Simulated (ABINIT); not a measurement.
A user runs ABINIT on BaZrO3 (I4/mcm, 10 atoms in the cell) and asks whether the run is sound. The aim is a self-consistent single point with DFT, PBEsol, plane waves, norm-conserving pseudopotentials (PseudoDojo nc-sr-04 PBEsol standard).

Input:

```
# BaZrO3, PseudoDojo nc-sr-04 PBEsol standard
pp_dirpath "./"
pseudos "Ba.upf, Zr.upf, O.upf"
acell 3*1.0 Angstrom
rprim
        -2.9829190000    2.9829190000    4.2223680000
         2.9829190000   -2.9829190000    4.2223680000
         2.9829190000    2.9829190000   -4.2223680000
natom 10
ntypat 3
znucl 56 40 8
typat 1 1 2 2 3 3 3 3 3 3
xcart
         0.0000000000    2.9829190000    2.1111840000
         2.9829190000    0.0000000000    2.1111840000
         0.0000000000    0.0000000000    0.0000000000
        -0.0000000000    0.0000000000    4.2223680000
        -0.0000000000    0.0000000000    6.3335520000
        -0.0000000000    0.0000000000    2.1111840000
         4.4109616421    1.4280426421   -0.0000000000
        -1.4280426421    1.5548763579    4.2223680000
         1.5548763579    1.4280426421    4.2223680000
         1.4280426421    1.5548763579    0.0000000000
      Angstrom
ecut 84 Ry
occopt 1
nband 43
kptopt 1
ngkpt 3 3 3
nshiftk 1
shiftk 0 0 0
nstep 100
toldfe 0.01
prtwf 0
prtden 0
prtvol 1
```

Log, with long lists cut:

```
 Symmetries : space group I4/m c m (#140); Bravais tI (body-center tetrag.)

 -outvars: echo values of preprocessed input variables --------
            acell      1.8897261329E+00  1.8897261329E+00  1.8897261329E+00 Bohr
             ecut      4.20000000E+01 Hartree
              ixc     -116133
   [... lines left out ...]
            znucl       56.00000   40.00000    8.00000

== DATASET  1 ==================================================================

 Real(R)+Recip(G) space primitive vectors, cartesian coordinates (Bohr,Bohr^-1):
 R(1)= -5.6369000  5.6369000  7.9791192  G(1)=  0.0000000  0.0887012  0.0626636
 R(2)=  5.6369000 -5.6369000  7.9791192  G(2)=  0.0887012  0.0000000  0.0626636
 R(3)=  5.6369000  5.6369000 -7.9791192  G(3)=  0.0887012  0.0887012  0.0000000
 Unit cell volume ucvol=  1.0141346E+03 bohr^3
 Angles (23,13,12)=  1.20030444E+02  1.20030444E+02  8.99472783E+01 degrees

 getcut: wavevector=  0.0000  0.0000  0.0000  ngfft=  72  72  72
         ecut(hartree)=     42.000   => boxcut(ratio)=   2.18813

12 -116133 3 -1 1938                          pspcod,pspxc,lmax,lloc,mmax
     nproj     2     2     2     2

12 -116133 2 -1 1604                          pspcod,pspxc,lmax,lloc,mmax
     nproj     2     2     2     0

12 -116133 2 -1 936                           pspcod,pspxc,lmax,lloc,mmax
     nproj     2     2     1     0

   9.62193687E+03                                ecore*ucvol(ha*bohr**3)

_setup2: Arith. and geom. avg. npw (full set) are   13188.037   13187.981
--- !BeginCycle
solver: {iscf: 7, nstep: 100, nline: 4, wfoptalg: 0, }
tolerances: {toldfe: 1.00E-02, }
...

     iter   Etot(hartree)      deltaE(h)  residm     vres2
 ETOT  1  -256.02125412456    -2.560E+02 1.818E-01 3.848E+03
 ETOT  2  -255.86822960933     1.530E-01 1.350E-02 5.194E+03
 ETOT  3  -256.81039152524    -9.422E-01 6.896E-03 3.188E+02
 ETOT  4  -256.85807172367    -4.768E-02 1.512E-02 5.441E+00
 ETOT  5  -256.85819399231    -1.223E-04 1.996E-03 3.912E+00
 ETOT  6  -256.85878410307    -5.901E-04 1.749E-03 1.314E-02
 At SCF step    6, etot is converged :
  for the second time, diff in etot=  5.901E-04 < toldfe=  1.000E-02

 Cartesian components of stress tensor (hartree/bohr^3)
  sigma(1 1)=  1.51182902E-04  sigma(3 2)=  0.00000000E+00
  sigma(2 2)=  1.51182902E-04  sigma(3 1)=  0.00000000E+00
  sigma(3 3)=  1.51937232E-04  sigma(2 1)=  0.00000000E+00

 ----iterations are completed or convergence reached----

 reduced coordinates (array xred) for   10 atoms
       0.750000000000      0.250000000000      0.500000000000
       0.250000000000      0.750000000000      0.500000000000
       0.000000000000      0.000000000000      0.000000000000
       0.500000000000      0.500000000000      0.000000000000
       0.750000000000      0.750000000000      0.000000000000
   [... lines left out ...]
 Fermi (or HOMO) energy (hartree) =   0.22915   Average Vxc (hartree)=  -0.40965
total_energy        : -2.56858784103066E+02
   [... lines left out ...]
total_energy_eV     : -6.98948297204140E+03
band_energy         : -1.71455866339713E+01
...

-Cartesian components of stress tensor (GPa)         [Pressure= -4.4554E+00 GPa]
- sigma(1 1)=  4.44795380E+00  sigma(3 2)=  0.00000000E+00
- sigma(2 2)=  4.44795380E+00  sigma(3 1)=  0.00000000E+00
- sigma(3 3)=  4.47014696E+00  sigma(2 1)=  0.00000000E+00

 Calculation completed.
```

### Question
Can these results be used? Check the input.

### Answer
The results are close to the sound ones and would serve for rough work. The doubtful point is a convergence threshold that is too loose. A loop that stops early leaves an energy error of second order in the density error, but errors of first order in forces and stress. The run converged in 6 iterations without an error; against the sound input the free energy is nearly the same (within 1 meV/atom), the pressure goes from -4.57 to -4.46 GPa, the largest force stays at 0.010 eV/Å and the gap on the mesh hardly changes (3.132 to 3.133 eV).

An input that runs soundly differs in these lines (not the only fix; some lines may just follow from the change or write a value another way):
```diff
-toldfe 0.01
+tolvrs 1.0e-12
```

With that input, the run converged in 17 iterations: free energy E − TS -6989.48 eV; top of the valence band (on the code's own zero) 6.23 eV; gap on the k-point mesh 3.13 eV; pressure -4.57 GPa; largest force (vector length) 0.010 eV/Å (DFT, PBEsol, plane waves, norm-conserving pseudopotentials (PseudoDojo nc-sr-04 PBEsol standard)).

On the sound input: the starting cell comes from a database of computed structures (which also holds hypothetical and non-ambient phases and stackings), without a prior relaxation at this level. Its lattice was rescaled by a random factor within 2.5 % of one. With a pressure of about -5 GPa the cell is away from its equilibrium volume at this level.
